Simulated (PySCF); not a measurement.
Zn(SMe)(OSiH3), CH₆OSSiZn, SMILES [Zn]([S]C)[O][SiH3], PBE0/def2-SVP optimised geometry.

```
11

Zn     0.36     0.21     0.00
S      2.53     0.21     0.00
C      2.88    -1.53    -0.47
H      2.50    -2.25     0.27
H      3.97    -1.62    -0.50
H      2.49    -1.78    -1.47
O     -1.40     0.14    -0.03
Si    -2.78     0.98     0.30
H     -2.88     1.36     1.74
H     -3.97     0.14    -0.04
H     -2.87     2.25    -0.50
```

Density from PySCF with PBE0/def2-TZVP at that geometry.

Minimum of the electron density along straight lines between bonded atoms, close to the bond critical point (lines longer than 1.1 times the sum of covalent radii, or with two minima, are not listed):

```csv
bond,length / Å,ρ at the minimum / e bohr⁻³,∇²ρ there / e bohr⁻⁵,position (fraction from the first atom)
Zn1–S2,2.162,(withheld),0.18,0.46
S2–C3,1.830,0.173,-0.27,0.53
C3–H4,1.099,0.275,-0.94,0.65
C3–H5,1.099,0.275,-0.93,0.65
C3–H6,1.099,0.275,-0.94,0.65
Zn1–O7,1.769,0.135,(withheld),0.49
O7–Si8,1.639,0.137,(withheld),0.59
Si8–H9,1.501,0.119,0.14,0.49
Si8–H10,1.496,0.120,0.14,0.49
Si8–H11,1.501,0.119,0.14,0.49
```

Question: What belongs in the gaps?

Answer: 
- Zn1–S2, ρ at the minimum / e bohr⁻³: 0.099
- Zn1–O7, ∇²ρ there / e bohr⁻⁵: 0.75
- O7–Si8, ∇²ρ there / e bohr⁻⁵: 0.86
